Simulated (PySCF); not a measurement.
Gas-phase reaction: 2 SnH2Cl2 → SnHCl3 + SnHCl + 2 H

Computed with PySCF and rigid-rotor harmonic-oscillator thermochemistry at 1 bar. † marks an energy on the PBE0/def2-TZVP geometry and frequencies. MP2 and CCSD(T) freeze the core. Open shells (unrestricted): H (multiplicity 2); the rest are closed-shell singlets. Sn: scalar-relativistic def2 core potential, no spin-orbit coupling. SnH2Cl2, SnHCl3, SnHCl: computed as isolated molecules; such fragments, hydroxides, amides, oligomers or adducts are transient or little studied in the gas. MP2 isn't extrapolated to the basis-set limit; its ΔH°(298 K) is 444.7 kJ in def2-SVP and 450.4 kJ in def2-TZVPP. CCSD(T) isn't extrapolated to the basis-set limit; its ΔH°(298 K) is 458.2 kJ in def2-SVP and 477.9 kJ in def2-TZVPP. The harmonic model lacks anharmonicity and excited electronic states, which grow with temperature; levels with a mode under 35 cm⁻¹ are left out. Soft modes under 120 cm⁻¹ make the harmonic entropy rough for SnH2Cl2, SnHCl3.

ΔH° and ΔS° at 298 K: CCSD(T)/def2-TZVPP† 478 kJ, 220 J/K; HF/def2-TZVP† 377 kJ, 220 J/K; MP2/def2-SVP† 445 kJ, 220 J/K; r2SCAN/def2-TZVP† 469 kJ, 220 J/K; ωB97X-V/def2-TZVP† 482 kJ, 220 J/K.

With the heat capacities included, give log10 K (1 bar) at 600, 800, 1000, 1200, 2000 K from CCSD(T)/def2-TZVPP†, HF/def2-TZVP†, MP2/def2-SVP†, r2SCAN/def2-TZVP†, ωB97X-V/def2-TZVP†.


```tsv
T (K)	CCSD(T)/def2-TZVPP†	HF/def2-TZVP†	MP2/def2-SVP†	r2SCAN/def2-TZVP†	ωB97X-V/def2-TZVP†
600	-29.9	-21.1	-27.0	-29.1	-30.3
800	-19.4	-12.8	-17.2	-18.8	-19.7
1000	-13.0	-7.8	-11.3	-12.6	-13.3
1200	-8.8	-4.4	-7.4	-8.4	-9.0
2000	-0.4	2.3	0.5	-0.1	-0.5
```
